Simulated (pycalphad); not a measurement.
An equivalent pycalphad script:

```python
from pycalphad import Database, equilibrium, calculate, variables as v
import numpy as np
db = Database('COST507.tdb')
comps = ['ZN', 'AL', 'VA']
phases = ['FCC_A1', 'HCP_ZN', 'LIQUID']
eq = equilibrium(db, comps, phases, {v.X('AL'): 0.0072, v.T: np.arange(850, 299, -10), v.P: 101325, v.N: 1}, output=['HM', 'SM'])
```

Computed with pycalphad from the COST 507 light-alloy database (1999), at 1 atm. These are 1990s assessments: newer ones move some temperatures and phases. Amounts are mole fractions of atoms. Diffusion is slow at the low end, where real alloys seldom reach equilibrium.

Results at three of the temperatures:

```
T = 770.00 K, P = 101325 Pa, N = 1 mol of atoms
G = -39898 J/mol, H = 20641 J/mol, S = 78.62 J/(mol K)  (SER reference)
chemical potentials (J/mol): Zn -39822, Al -50487
phase             fraction      x(Zn)      x(Al)
LIQUID              1.0000     0.9928     0.0072
```

```
T = 570.00 K, P = 101325 Pa, N = 1 mol of atoms
G = -26289 J/mol, H = 7427 J/mol, S = 59.15 J/(mol K)  (SER reference)
chemical potentials (J/mol): Zn -26310, Al -23385
phase             fraction      x(Zn)      x(Al)
HCP_ZN              1.0000     0.9928     0.0072
```

```
T = 480.00 K, P = 101325 Pa, N = 1 mol of atoms
G = -21174 J/mol, H = 4939 J/mol, S = 54.40 J/(mol K)  (SER reference)
chemical potentials (J/mol): Zn -21219, Al -14965
phase             fraction      x(Zn)      x(Al)
HCP_ZN              0.9998     0.9930     0.0070
FCC_A1              0.0002     0.0632     0.9368
```

Changes of the phase set, refined by bisection:

```
T (°C)       phases above       phases below
------  -----------------  -----------------
416.9              liquid  hcp (Zn) + liquid
411.0   hcp (Zn) + liquid           hcp (Zn)
208.5            hcp (Zn)     fcc + hcp (Zn)
```

FCC_A1 is fcc; HCP_ZN is hcp (Zn).
